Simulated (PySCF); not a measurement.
Gas-phase reaction: 6 GeCl₂ + 3 H₂ → 4 GeCl₃ + Ge₂H₆

Computed with PySCF and rigid-rotor harmonic-oscillator thermochemistry at 1 bar. † marks an energy on the PBE0/def2-TZVP geometry and frequencies; other levels use their own. CCSD(T) freezes the core. Open shells (unrestricted): GeCl₃ (multiplicity 2); the rest are closed-shell singlets. Ge: all electrons, no relativistic terms. GeCl₃: computed as isolated molecules; such fragments, hydroxides, amides, oligomers or adducts are transient or little studied in the gas. CCSD(T) isn't extrapolated to the basis-set limit.

```
level               ΔH°(298 K), kJ
------------------  --------------
BLYP/def2-TZVP†                325
CCSD(T)/def2-SVP†               81
HF/def2-TZVP†                    ?
PBE/def2-SVP                   146
PBE0/def2-TZVP                 100
LDA/def2-TZVP†                   ?
ωB97M-V/def2-TZVP†               ?
ωB97X-V/def2-TZVP†               ?
```

Q: Some entries are withheld; supply them.

A: 
- HF/def2-TZVP†, ΔH°(298 K), kJ: 19
- LDA/def2-TZVP†, ΔH°(298 K), kJ: 53
- ωB97M-V/def2-TZVP†, ΔH°(298 K), kJ: 167
- ωB97X-V/def2-TZVP†, ΔH°(298 K), kJ: 99
